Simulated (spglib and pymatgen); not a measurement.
Nd2Si4RuRh3 structure problem

Space group P-4m2 (No. 115); a = b = 4.1404 Å, c = 10.1151 Å, α = β = γ = 90.00°

```json
[
 {"atom": "Nd", "site": "2g", "symmetry": "2mm.", "x": "0.0000", "y": "0.5000", "z": "0.2472"},
 {"atom": "Si", "site": "2g", "symmetry": "2mm.", "x": "0.5000", "y": "0.0000", "z": "0.1190"},
 {"atom": "Si", "site": "2g", "symmetry": "2mm.", "x": "0.5000", "y": "0.0000", "z": "0.3759"},
 {"atom": "Ru", "site": "1b", "symmetry": "-4m2", "x": "0.5000", "y": "0.5000", "z": "0.0000"},
 {"atom": "Rh", "site": "1d", "symmetry": "-4m2", "x": "0.0000", "y": "0.0000", "z": "0.5000"},
 {"atom": "Rh", "site": "1a", "symmetry": "-4m2", "x": "0.0000", "y": "0.0000", "z": "0.0000"},
 {"atom": "Rh", "site": "1c", "symmetry": "-4m2", "x": "0.5000", "y": "0.5000", "z": "0.5000"}
]
```

Q: Compute the powder pattern for Cu Kα1 radiation (λ = 1.54056 Å).

A: Simulated powder pattern, Cu Kα1, λ = 1.54056 Å (kinematic, ideal powder, no thermal factors, no anomalous dispersion; the 30 strongest lines at most, above 1 %, up to 2θ = 90°):

```json
[
 {"2θ (°)": "17.52", "d (Å)": "5.058", "I/Imax (%)": "6.4", "hkl": "(002)"},
 {"2θ (°)": "23.19", "d (Å)": "3.832", "I/Imax (%)": "24", "hkl": "(101)"},
 {"2θ (°)": "34.27", "d (Å)": "2.614", "I/Imax (%)": "31", "hkl": "(103)"},
 {"2θ (°)": "35.40", "d (Å)": "2.534", "I/Imax (%)": "100", "hkl": "(112)"},
 {"2θ (°)": "35.47", "d (Å)": "2.529", "I/Imax (%)": "18", "hkl": "(004)"},
 {"2θ (°)": "43.69", "d (Å)": "2.070", "I/Imax (%)": "37", "hkl": "(200)"},
 {"2θ (°)": "47.41", "d (Å)": "1.916", "I/Imax (%)": "1.6", "hkl": "(202)"},
 {"2θ (°)": "47.47", "d (Å)": "1.914", "I/Imax (%)": "5.1", "hkl": "(114)"},
 {"2θ (°)": "50.04", "d (Å)": "1.821", "I/Imax (%)": "6.6", "hkl": "(211)"},
 {"2θ (°)": "50.15", "d (Å)": "1.818", "I/Imax (%)": "9.4", "hkl": "(105)"},
 {"2θ (°)": "56.67", "d (Å)": "1.623", "I/Imax (%)": "14", "hkl": "(213)"},
 {"2θ (°)": "57.48", "d (Å)": "1.602", "I/Imax (%)": "17", "hkl": "(204)"},
 {"2θ (°)": "63.50", "d (Å)": "1.464", "I/Imax (%)": "12", "hkl": "(220)"},
 {"2θ (°)": "63.64", "d (Å)": "1.461", "I/Imax (%)": "18", "hkl": "(116)"},
 {"2θ (°)": "68.57", "d (Å)": "1.367", "I/Imax (%)": "1.3", "hkl": "(301)"},
 {"2θ (°)": "68.66", "d (Å)": "1.366", "I/Imax (%)": "7.2", "hkl": "(215)"},
 {"2θ (°)": "68.75", "d (Å)": "1.364", "I/Imax (%)": "1.1", "hkl": "(107)"},
 {"2θ (°)": "74.18", "d (Å)": "1.277", "I/Imax (%)": "3.2", "hkl": "(303)"},
 {"2θ (°)": "74.85", "d (Å)": "1.268", "I/Imax (%)": "21", "hkl": "(312)"},
 {"2θ (°)": "74.89", "d (Å)": "1.267", "I/Imax (%)": "7.6", "hkl": "(224)"},
 {"2θ (°)": "75.06", "d (Å)": "1.264", "I/Imax (%)": "3.6", "hkl": "(008)"},
 {"2θ (°)": "82.98", "d (Å)": "1.163", "I/Imax (%)": "1.9", "hkl": "(314)"},
 {"2θ (°)": "84.92", "d (Å)": "1.141", "I/Imax (%)": "1.4", "hkl": "(321)"},
 {"2θ (°)": "85.01", "d (Å)": "1.140", "I/Imax (%)": "2.1", "hkl": "(305)"},
 {"2θ (°)": "85.09", "d (Å)": "1.139", "I/Imax (%)": "1.3", "hkl": "(217)"}
]
```

Structure: Materials Project mp-1220300, relaxed with DFT. By spglib and pymatgen, symprec 0.01 Å.
